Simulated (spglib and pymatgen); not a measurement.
## TiBr3 structure problem

```cif
data_Br18Ti6
_chemical_formula_sum 'Ti6 Br18'
_space_group_name_H-M_alt 'R-3 :H'
_space_group_IT_number 148
_space_group_name_Hall '-R 3'
_cell_length_a 6.54763
_cell_length_b 6.54763
_cell_length_c 19.39768
_cell_angle_alpha 90.000
_cell_angle_beta 90.000
_cell_angle_gamma 120.000
loop_
_atom_site_label
_atom_site_type_symbol
_atom_site_symmetry_multiplicity
_atom_site_Wyckoff_symbol
_atom_site_fract_x
_atom_site_fract_y
_atom_site_fract_z
_atom_site_occupancy
Ti1 Ti 6 c 0.00000 0.00000 0.33342 1
Br1 Br 18 f 0.02148 0.33295 0.25679 1
```

Task: List the strongest reflections for Ag Kα radiation (λ = 0.560885 Å).

Result: Simulated powder pattern, Ag Kα, λ = 0.560885 Å (kinematic, ideal powder, no thermal factors, no anomalous dispersion; the 30 strongest lines at most, above 1 %, up to 2θ = 30°):

| 2θ (°) | d (Å) | I/Imax (%) | hkl |
|---|---|---|---|
| 4.97 | 6.466 | 16 | (0003) |
| 5.91 | 5.443 | 8.5 | (1 0 -1 1) |
| 6.57 | 4.895 | 5.0 | (0 1 -1 2) |
| 9.83 | 3.274 | 8.1 | (1 1 -2 0) |
| 9.95 | 3.233 | 18 | (0006) |
| 11.02 | 2.921 | 100 | (1 1 -2 3)+(2 -1 -1 3) |
| 14.01 | 2.300 | 36 | (1 1 -2 6)+(2 -1 -1 6) |
| 14.07 | 2.289 | 1.7 | (2 0 -2 5) |
| 15.40 | 2.093 | 1.7 | (1 2 -3 2)+(3 -2 -1 2) |
| 16.27 | 1.982 | 1.6 | (0 2 -2 7) |
| 16.45 | 1.960 | 2.0 | (2 1 -3 4)+(3 -1 -2 4) |
| 17.07 | 1.890 | 27 | (3 0 -3 0) |
| 17.78 | 1.814 | 3.5 | (3 0 -3 3)+(0 3 -3 3) |
| 17.92 | 1.800 | 28 | (2 -1 -1 9)+(1 1 -2 9) |
| 19.79 | 1.632 | 15 | (0 3 -3 6)+(3 0 -3 6) |
| 19.98 | 1.616 | 5.0 | (0 0 0 12) |
| 20.36 | 1.587 | 17 | (4 -2 -2 3)+(2 2 -4 3) |
| 20.61 | 1.568 | 1.9 | (4 -3 -1 1)+(1 3 -4 1) |
| 20.82 | 1.552 | 1.8 | (4 -1 -3 2)+(3 1 -4 2) |
| 22.14 | 1.460 | 8.5 | (4 -2 -2 6)+(2 2 -4 6) |
| 22.31 | 1.449 | 4.6 | (1 1 -2 12)+(2 -1 -1 12) |
| 24.85 | 1.304 | 9.5 | (2 2 -4 9)+(4 -2 -2 9) |
| 25.05 | 1.293 | 1.3 | (0 0 0 15) |
| 26.39 | 1.228 | 11 | (0 3 -3 12)+(3 0 -3 12) |
| 26.68 | 1.215 | 13 | (1 4 -5 3)+(4 1 -5 3) |
| 26.97 | 1.203 | 5.2 | (2 -1 -1 15)+(1 1 -2 15) |
| 27.55 | 1.178 | 1.3 | (3 2 -5 7)+(5 -2 -3 7) |
| 28.09 | 1.156 | 7.5 | (4 1 -5 6)+(1 4 -5 6) |
| 28.22 | 1.150 | 1.9 | (4 -2 -2 12)+(2 2 -4 12) |
| 29.78 | 1.091 | 4.0 | (3 3 -6 0) |

Structure: Materials Project mp-571065, relaxed with DFT. Worked out with spglib and pymatgen to 0.01 Å.
